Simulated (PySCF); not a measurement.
Isomers of C3H4O2. Gas-phase values, no solvent. One relaxed conformer stands for each flexible species; it need not be the lowest. Strings in code marks are SMILES. All members: neutral, multiplicity 1. Level: PBE-D3(BJ)/def2-TZVP // B3LYP-D3(BJ)/def2-TZVP (PySCF). Delta-SCF ions had no search for a lower state.  The removal energy is E(N − 1 electrons) − E(N electrons) at the parent's geometry; ε(HOMO) is measured against the vacuum level.

| species | −ε(HOMO) (eV) | vertical ionisation energy (Delta-SCF) (eV) |
|---|---|---|
| `OC1=COC1` (H–O–C–C torsion 0°) | 4.57 | 8.08 |
| `OCC1=CO1` (H–O–C–C torsion -60°, O–C–C–O torsion 173°) | 4.65 | 8.41 |
| `O/C=C1/CO1` (H–O–C–C torsion 0°) | 4.94 | 8.38 |
| `O=C=CCO` (C–C–C–O torsion -114°, C–C–O–H torsion 55°) | 5.81 | 9.11 |
| `OC1(O)C=C1` (H–O–C–O torsion -53°, O–C–O–H torsion -53°) | 5.82 | 9.25 |
| `O=CCC=O` (O–C–C–C torsion -70°, C–C–C–O torsion -126°) | 6.14 | withheld |

**Question.** Fit vertical ionisation energy (Delta-SCF) = a + b·x to the 5 complete rows by least squares, with x = −ε(HOMO) in eV. Give a, b and the rms residual, and predict the withheld value.

**Answer.** Means of the 5 rows: x̄ = 5.158, ȳ = 8.646 eV. Σ(x − x̄)² = 1.5147 and Σ(x − x̄)(y − ȳ) = 1.2131, so b = 0.801 and a = ȳ − b·x̄ = 4.514 eV. The rms residual is 0.105 eV. At x = 6.14 the line gives 9.43 eV, outside the range of the fitted rows. The run for `O=CCC=O` (O–C–C–C torsion -70°, C–C–C–O torsion -126°) gave 9.43 eV, so the line is off by 0.00 eV, within twice the rms residual.

Codes: PySCF.
